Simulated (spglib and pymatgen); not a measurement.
GaFe2BO5: orthorhombic, a = 9.6729 Å, b = 12.4118 Å, c = 3.0590 Å, α = 90.00°, β = 90.00°, γ = 90.00°.

Give the spacings of the planes (310) and (322) and the angle between them.

d(310) = 3.121 Å, d(322) = 1.349 Å, angle between normals 62.6°; both lie in the zone [2 -6 3].

Give the spacings of the planes (312) and (013) and the angle between them.

d(312) = 1.373 Å, d(013) = 1.016 Å, angle between normals 25.3°; both lie in the zone [1 -9 3].

Compute d for (3 -2 1) and (-1 3 1) and their interplanar angle.

d(3 -2 1) = 2.090 Å, d(-1 3 1) = 2.384 Å, angle between normals 79.7°; both lie in the zone [-5 -4 7].

Coordinates from mp-1097025 of the Materials Project (computed, not measured). (spglib and pymatgen; tolerance 0.01 Å.)
